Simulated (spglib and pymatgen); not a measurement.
**Ba(YbSe$_{2}$)$_{2}$ structure problem**

Space group Pnma (No. 62); a = 10.7131 Å, b = 4.6165 Å, c = 16.8809 Å, α = β = γ = 90.00°

```csv
atom,site,symmetry,x,y,z
Ba,4c,.m.,0.2720,0.2500,0.1800
Yb,4c,.m.,0.3833,0.2500,0.4299
Yb,4c,.m.,0.0903,0.7500,0.4181
Se,4c,.m.,0.1577,0.2500,0.8363
Se,4c,.m.,0.1728,0.2500,0.5365
Se,4c,.m.,0.0693,0.2500,0.3201
Se,4c,.m.,0.0617,0.7500,0.1039
```

Primitive lattice vectors (Å):
```
10.7131   0.0000   0.0000
 0.0000   4.6165   0.0000
 0.0000   0.0000  16.8809
```

### Question
Give the reciprocal lattice vectors (with 2π) and the volume of the Brillouin zone.

### Answer
rows in 1/Å:
```
0.5865  0.0000  0.0000
0.0000  1.3610  0.0000
0.0000  0.0000  0.3722
```

Zone volume 0.2971 Å⁻³.

### Question
Reduce the Γ-centred 2×5×2 Monkhorst–Pack mesh by symmetry and time reversal: how many points are left?

### Answer
12 of 20.

Coordinates from mp-1193192 of the Materials Project (computed, not measured). (spglib and pymatgen; tolerance 0.01 Å.)
